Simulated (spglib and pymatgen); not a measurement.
Data:

```
YAlPt
1.0
    6.92693     0.00000     0.00000
    0.00000     4.41219     0.00000
    0.00000     0.00000     7.69670
Y Al Pt
4 4 4
Direct
  0.02565   0.25000   0.68331
  0.97435   0.75000   0.31669
  0.47435   0.75000   0.18331
  0.52565   0.25000   0.81669
  0.14696   0.25000   0.06569
  0.85304   0.75000   0.93431
  0.35304   0.75000   0.56569
  0.64696   0.25000   0.43431
  0.27590   0.25000   0.38572
  0.72410   0.75000   0.61428
  0.22410   0.75000   0.88572
  0.77590   0.25000   0.11428
```

Problem. What is the symmetry of this crystal? Give space group, standard cell and sites.

Solution. Orthorhombic, point group mmm, Pearson symbol oP12; the primitive cell holds 12 atoms. Sites, in one of the equivalent choices of origin:

Space group Pnma (No. 62); a = 6.927 Å, b = 4.412 Å, c = 7.697 Å, α = β = γ = 90.00°

```tsv
atom	site	symmetry	x	y	z
Y	4c	.m.	0.0257	0.2500	0.6833
Al	4c	.m.	0.1470	0.2500	0.0657
Pt	4c	.m.	0.2759	0.2500	0.3857
```

Structure: Materials Project mp-1095478, relaxed with DFT. By spglib and pymatgen, symprec 0.01 Å.
